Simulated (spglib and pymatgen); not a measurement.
Space group P6₃/mmc (No. 194); a = b = 5.5715 Å, c = 4.3020 Å, α = β = 90.00°, γ = 120.00°

| atom | site | symmetry | x | y | z |
|---|---|---|---|---|---|
| Ti | 2d | -6m2 | 0.6667 | 0.3333 | 0.2500 |
| Zn | 6h | mm2 | 0.1648 | 0.3295 | 0.2500 |

The cell is strained by -2 % along [111]; perpendicular directions and fractional coordinates are kept.

Task: Which space group has the crystal after this change?

Result: Monoclinic, point group 2/m (order 4, from 24), Pearson symbol mS16. Geometry alone; nothing is said of energy. Sites in one of the equivalent settings:

Space group C2/c (No. 15); a = 5.5019 Å, b = 9.6501 Å, c = 4.2700 Å, α = γ = 90.00°, β = 91.12°

```
atom  site  symmetry       x       y       z
----  ----  --------  ------  ------  ------
Ti      4e         2  0.0000  0.6667  0.2500
Zn      8f         1  0.2528  0.4176  0.2500
Zn      4e         2  0.0000  0.1648  0.2500
```

Structure: Materials Project mp-1187531, relaxed with DFT. By spglib and pymatgen, symprec 0.01 Å.
